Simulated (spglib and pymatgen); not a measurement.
Space group P4₂/m (No. 84); a = 8.9728 Å, b = 8.9728 Å, c = 7.5041 Å, α = 90.00°, β = 90.00°, γ = 90.00°

| atom | site | symmetry | x | y | z |
|---|---|---|---|---|---|
| Tl | 2b | 2/m.. | 0.5000 | 0.5000 | 0.5000 |
| Tl | 4j | m.. | 0.0783 | 0.2670 | 0.0000 |
| Bi | 2d | 2/m.. | 0.5000 | 0.0000 | 0.0000 |
| Cl | 8k | 1 | 0.4375 | 0.2048 | 0.2546 |
| Cl | 4j | m.. | 0.0627 | 0.2042 | 0.5000 |

Task: Treat the ions as point charges Tl +1, Bi +3, Cl -1: what are the Madelung potentials and the lattice sum per formula unit?

Result: Ewald energy -69.52 eV per Tl3BiCl6 (-6708 kJ/mol). Potentials: Tl (2b) -8.26 V, Tl (4j) -8.10 V, Bi (2d) -21.03 V, Cl (8k) 8.77 V, Cl (4j) 8.21 V (zero of potential: the cell average). This is the point-charge term alone, without repulsion, polarisation or covalency.

Structure: Materials Project mp-980659, relaxed with DFT. By spglib and pymatgen, symprec 0.01 Å.
